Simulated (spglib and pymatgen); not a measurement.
# HoTl(WO4)2: a form to analyse

Space group C2/c (No. 15); a = 10.8873 Å, b = 10.6215 Å, c = 7.4846 Å, α = γ = 90.00°, β = 130.13°

```json
[
 {"atom": "Ho", "site": "4e", "symmetry": "2", "x": "0.0000", "y": "0.2241", "z": "0.2500"},
 {"atom": "Tl", "site": "4e", "symmetry": "2", "x": "0.0000", "y": "0.2032", "z": "0.7500"},
 {"atom": "W", "site": "8f", "symmetry": "1", "x": "0.1956", "y": "0.4947", "z": "0.2203"},
 {"atom": "O", "site": "8f", "symmetry": "1", "x": "0.3115", "y": "0.0695", "z": "0.0575"},
 {"atom": "O", "site": "8f", "symmetry": "1", "x": "0.2191", "y": "0.1569", "z": "0.6209"},
 {"atom": "O", "site": "8f", "symmetry": "1", "x": "0.0205", "y": "0.3902", "z": "0.4655"},
 {"atom": "O", "site": "8f", "symmetry": "1", "x": "0.1293", "y": "0.0851", "z": "0.1907"}
]
```

Task: With the formal charges Ho +3, Tl +1, W +6, O -2, give the electrostatic site potentials and the Ewald energy per formula unit.

Result: Ewald energy -614.80 eV per HoTl(WO4)2 (-59319 kJ/mol). Potentials: Ho (4e) -33.54 V, Tl (4e) -13.00 V, W (8f) -58.51 V, O (8f at 0.312, 0.069, 0.057) 28.17 V, O (8f at 0.219, 0.157, 0.621) 23.38 V, O (8f at 0.021, 0.390, 0.465) 28.37 V, O (8f at 0.129, 0.085, 0.191) 23.55 V (zero of potential: the cell average). This is the point-charge term alone, without repulsion, polarisation or covalency.

Structure: Materials Project mp-1212131, relaxed with DFT. Analysis: spglib and pymatgen, 0.01 Å.
